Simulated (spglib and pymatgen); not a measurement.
Simulated powder pattern, Co Kα, λ = 1.79026 Å (kinematic, ideal powder, no thermal factors, no anomalous dispersion; the 14 strongest lines at most, above 1 %, up to 2θ = 90°):

```
2θ (°)  I/Imax (%)
------  ----------
31.28          7.8
33.05           23
34.70           13
39.28           82
39.31          100
47.43           84
54.52           29
58.92           26
63.22           42
69.33           28
75.05           15
78.89           23
82.70           10
82.72           24
```

**Question.** Which structure gives this pattern?
A. LaGe2PdRh, P4/nmm, origin choice 1 (No. 129), a = b = 4.3252 Å, c = 10.3641 Å, α = β = γ = 90.00°
B. La2Ge4IrPd3, P4mm (No. 99), a = b = 4.4512 Å, c = 9.9711 Å, α = β = γ = 90.00°
C. LaGe2IrRu, I-4m2 (No. 119), a = b = 4.2836 Å, c = 10.3819 Å, α = β = γ = 90.00°
D. La2Ge4IrRh3, P-4m2 (No. 115), a = b = 4.2259 Å, c = 10.6528 Å, α = β = γ = 90.00°

**Answer.** B, La2Ge4IrPd3, P4mm (No. 99), a = b = 4.4512 Å, c = 9.9711 Å, α = β = γ = 90.00°

Other candidates: La2Ge4IrRh3, DFT-relaxed, Materials Project mp-1223229; LaGe2IrRu, DFT-relaxed, Materials Project mp-1222835; LaGe2PdRh, DFT-relaxed, Materials Project mp-1222856.

Structure: Materials Project mp-1223521, relaxed with DFT. Worked out with spglib and pymatgen to 0.01 Å.
